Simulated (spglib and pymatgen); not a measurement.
## MnO2 structure problem

An unreduced description of a crystal follows.

```
CELL_PARAMETERS angstrom
      0.00000     0.00000    -2.85580
     -9.32666     0.00000    -2.85580
     -9.32666     9.32666     2.85580
ATOMIC_POSITIONS crystal
  Mn 0.77775 0.65209 0.14575
  Mn 0.04905 0.89909 0.16405
  Mn 0.72885 0.93569 0.38045
  Mn 0.82665 0.36849 0.91105
  Mn 0.77775 0.65209 0.64575
  Mn 0.50645 0.40509 0.12745
  O  0.37273 0.65212 0.74076
  O  0.83524 0.70800 0.25915
  O  0.18277 0.65206 0.55074
  O  0.38488 0.39092 0.99171
  O  0.99266 0.84214 0.05071
  O  0.29329 0.22134 0.23054
  O  0.32573 0.93480 0.47644
  O  0.72026 0.59618 0.03235
  O  0.56284 0.46204 0.24079
  O  0.26221 0.08284 0.06096
  O  0.22977 0.36938 0.81506
  O  0.17062 0.91326 0.29979
```

Question: Determine the space group and list the independent atoms.

Answer: Tetragonal, point group 4/m, Pearson symbol tP18; the primitive cell holds 18 atoms. Sites, in one of the equivalent choices of origin:

Space group P4₂/m (No. 84); a = b = 9.3267 Å, c = 2.8558 Å, α = β = γ = 90.00°

```
atom  site  symmetry       x       y       z
----  ----  --------  ------  ------  ------
Mn      2d     2/m..  0.5000  0.0000  0.0000
Mn      4j       m..  0.2347  0.0183  0.5000
O       4j       m..  0.0848  0.1540  0.5000
O       4j       m..  0.0950  0.4050  0.0000
O       4j       m..  0.3307  0.1134  0.0000
```

The structure is the DFT-relaxed one (GGA, GGA+U or r2SCAN) of Materials Project entry mp-796340. Worked out with spglib and pymatgen to 0.01 Å.
